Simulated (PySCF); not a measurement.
Input file for PySCF: R-MP2/6-31G* on PH3 (SMILES P).

```python
from pyscf import gto, scf, dft, mp
from pyscf.data.elements import chemcore

mol = gto.M(
    atom='''
    P    -0.38500605   -0.42934556    1.47399491
    H    -0.76486186   -0.48296761    0.10541463
    H    -1.21144260    0.68552373    1.75428419
    H     0.76051400    0.36303156    1.22046976
    ''',
    basis='6-31g*',
    cart=True,
    charge=0, spin=0, verbose=3, max_memory=1800)
mf = scf.RHF(mol)
mf.conv_tol = 1e-8
mf.max_cycle = 100
mf.kernel()
if not mf.converged:
    mf = mf.newton().run(mf.mo_coeff, mf.mo_occ)
pt = mp.MP2(mf, frozen=chemcore(mol)).run()
```

Output:

```
converged SCF energy = -342.447488547642
E(RMP2) = -342.55163073712  E_corr = -0.104142189478527
E(SCS-RMP2) = -342.557761654046  E_corr = -0.110273106404338
```

Self-consistency was reached.

Cost: around 0.5 core-seconds (rough).
